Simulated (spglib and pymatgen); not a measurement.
```cif
data_Br4Pm2
_chemical_formula_sum 'Pm2 Br4'
_space_group_name_H-M_alt 'P42/mnm'
_space_group_IT_number 136
_space_group_name_Hall '-P 4n 2n'
_cell_length_a 7.44524
_cell_length_b 7.44524
_cell_length_c 3.69918
_cell_angle_alpha 90.000
_cell_angle_beta 90.000
_cell_angle_gamma 90.000
loop_
_atom_site_label
_atom_site_type_symbol
_atom_site_symmetry_multiplicity
_atom_site_Wyckoff_symbol
_atom_site_fract_x
_atom_site_fract_y
_atom_site_fract_z
_atom_site_occupancy
Pm1 Pm 2 a 0.00000 0.00000 0.00000 1
Br1 Br 4 f 0.28004 0.28004 0.00000 1
```

Decompose the zone-centre vibrations into irreducible representations and say which are IR or Raman active.

Point group 4/mmm, 6 atoms in the primitive cell, 18 modes. Γ = A1g + A2g + B1g + B2g + Eg + 2A2u + 2B1u + 4Eu. Acoustic: A2u + Eu. IR active: A2u + 3Eu. Raman active: A1g + B1g + B2g + Eg. Silent: A2g + 2B1u. (Labels as in phonopy's character tables, standard setting.)

Coordinates from mp-1186558 of the Materials Project (computed, not measured). Analysis: spglib and pymatgen, 0.01 Å.
